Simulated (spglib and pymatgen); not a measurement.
Ho5Ni19P12: one structure

```cif
data_Ho5Ni19P12
_chemical_formula_sum 'Ho5 Ni19 P12'
_space_group_name_H-M_alt 'P-62m'
_space_group_IT_number 189
_space_group_name_Hall 'P -6 -2'
_cell_length_a 12.05114
_cell_length_b 12.05114
_cell_length_c 3.72990
_cell_angle_alpha 90.000
_cell_angle_beta 90.000
_cell_angle_gamma 120.000
loop_
_atom_site_label
_atom_site_type_symbol
_atom_site_symmetry_multiplicity
_atom_site_Wyckoff_symbol
_atom_site_fract_x
_atom_site_fract_y
_atom_site_fract_z
_atom_site_occupancy
Ho1 Ho 3 g 0.18780 0.18780 0.50000 1
Ho2 Ho 2 c 0.33333 0.66667 0.00000 1
Ni1 Ni 3 g 0.71540 0.71540 0.50000 1
Ni2 Ni 6 j 0.18260 0.38000 0.00000 1
Ni3 Ni 6 k 0.12520 0.63990 0.50000 1
Ni4 Ni 3 f 0.00000 0.44700 0.00000 1
Ni5 Ni 1 a 0.00000 0.00000 0.00000 1
P1 P 6 k 0.16670 0.47940 0.50000 1
P2 P 3 f 0.00000 0.17820 0.00000 1
P3 P 3 f 0.00000 0.63260 0.00000 1
```

**Question.** Which lines does a powder of this crystal give with neutron radiation (λ = 1.5401 Å)?

**Answer.** Simulated powder pattern, neutron, λ = 1.5401 Å (kinematic, ideal powder, no thermal factors, coherent scattering alone; the 30 strongest lines at most, above 1 %, up to 2θ = 90°):

| 2θ (°) | I/Imax (%) | hkl |
|---|---|---|
| 14.68 | 6.6 | (1 1 -2 0) |
| 38.36 | 100 | (2 2 -4 1) |
| 39.36 | 29 | (3 1 -4 1) |
| 39.52 | 11 | (4 1 -5 0) |
| 43.30 | 7.5 | (5 0 -5 0) |
| 46.68 | 18 | (4 1 -5 1) |
| 48.51 | 18 | (5 1 -6 0) |
| 48.78 | 38 | (0002) |
| 50.02 | 34 | (5 0 -5 1) |
| 52.55 | 26 | (6 0 -6 0) |
| 53.33 | 12 | (4 3 -7 0) |
| 54.74 | 5.4 | (5 1 -6 1) |
| 59.21 | 10 | (4 3 -7 1) |
| 64.51 | 9.5 | (4 1 -5 2) |
| 66.91 | 5.7 | (4 4 -8 1) |
| 67.24 | 7.5 | (5 0 -5 2) |
| 68.59 | 5.5 | (3 3 -6 2) |
| 71.25 | 20 | (5 1 -6 2) |
| 72.89 | 19 | (7 1 -8 1) |
| 74.51 | 31 | (6 0 -6 2) |
| 75.16 | 15 | (4 3 -7 2) |
| 76.77 | 6.3 | (6 3 -9 1) |
| 79.32 | 18 | (7 2 -9 1) |
| 79.43 | 11 | (5 5 -10 0) |
| 84.14 | 31 | (2 2 -4 3) |
| 84.76 | 9.3 | (3 1 -4 3) |
| 84.99 | 18 | (6 4 -10 1) |
| 86.87 | 16 | (7 3 -10 1) |
| 89.47 | 11 | (9 1 -10 0)+(6 5 -11 0) |
| 89.76 | 7.4 | (4 1 -5 3) |

Structure: Materials Project mp-16375, relaxed with DFT. (spglib and pymatgen; tolerance 0.01 Å.)
